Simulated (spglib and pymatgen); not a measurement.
# YPtF7: a form to analyse

This cell was written in a non-standard basis with a shifted origin.

```cif
data_F28Pt4Y4
_chemical_formula_sum 'F28 Pt4 Y4'
_space_group_name_H-M_alt 'P 1'
_space_group_IT_number 1
_cell_length_a 5.41970
_cell_length_b 17.75496
_cell_length_c 8.78193
_cell_angle_alpha 143.669
_cell_angle_beta 90.000
_cell_angle_gamma 90.000
loop_
_space_group_symop_operation_xyz
  'x, y, z'
loop_
_atom_site_label
_atom_site_type_symbol
_atom_site_fract_x
_atom_site_fract_y
_atom_site_fract_z
_atom_site_occupancy
F1 F 0.87259 0.95933 0.25480 1
F2 F 0.58199 0.77833 0.82700 1
F3 F 0.23959 0.45933 0.75480 1
F4 F 0.84799 0.28423 0.57630 1
F5 F 0.05269 0.86803 0.46000 1
F6 F 0.05949 0.36803 0.96000 1
F7 F 0.90299 0.64983 0.25470 1
F8 F 0.03019 0.05813 0.14900 1
F9 F 0.73959 0.87713 0.72120 1
F10 F 0.26419 0.78423 0.07630 1
F11 F 0.76419 0.55223 0.39970 1
F12 F 0.86409 0.09553 0.92100 1
F13 F 0.36409 0.24093 0.55500 1
F14 F 0.55949 0.96843 0.51600 1
F15 F 0.70919 0.18663 0.72130 1
F16 F 0.87399 0.33073 0.19510 1
F17 F 0.24809 0.59553 0.42100 1
F18 F 0.40299 0.68663 0.22130 1
F19 F 0.20919 0.14983 0.75470 1
F20 F 0.73819 0.50573 0.78090 1
F21 F 0.53019 0.27833 0.32700 1
F22 F 0.37399 0.00573 0.28090 1
F23 F 0.37259 0.37713 0.22120 1
F24 F 0.34799 0.05223 0.89970 1
F25 F 0.74809 0.74093 0.05500 1
F26 F 0.23819 0.83073 0.69510 1
F27 F 0.55269 0.46843 0.01600 1
F28 F 0.08199 0.55813 0.64900 1
Pt1 Pt 0.04779 0.96083 0.80240 1
Pt2 Pt 0.54779 0.37563 0.67360 1
Pt3 Pt 0.06439 0.46083 0.30240 1
Pt4 Pt 0.56439 0.87563 0.17360 1
Y1 Y 0.06769 0.65423 0.03730 1
Y2 Y 0.56769 0.68223 0.43870 1
Y3 Y 0.04449 0.15423 0.53730 1
Y4 Y 0.54449 0.18223 0.93870 1
```

Q: Determine the space group and list the independent atoms.

A: Monoclinic, point group 2/m, Pearson symbol mP36; the primitive cell holds 36 atoms. Sites, in one of the equivalent choices of origin:

Space group P2₁/c (No. 14); a = 8.782 Å, b = 5.420 Å, c = 11.880 Å, α = γ = 90.00°, β = 117.70°

```csv
atom,site,symmetry,x,y,z
Y,4e,1,0.1867,0.2616,0.2640
Pt,4e,1,0.2718,0.7583,0.0426
F,4e,1,0.7054,0.4321,0.0875
F,4e,1,0.2777,0.4581,0.1340
F,4e,1,0.2557,0.9420,0.1773
F,4e,1,0.4789,0.2759,0.3601
F,4e,1,0.2743,0.4335,0.4589
F,4e,1,0.0222,0.7466,0.4498
F,4e,1,0.0351,0.5969,0.2316
```

Structure: Materials Project mp-1207656, relaxed with DFT. (spglib and pymatgen; tolerance 0.01 Å.)
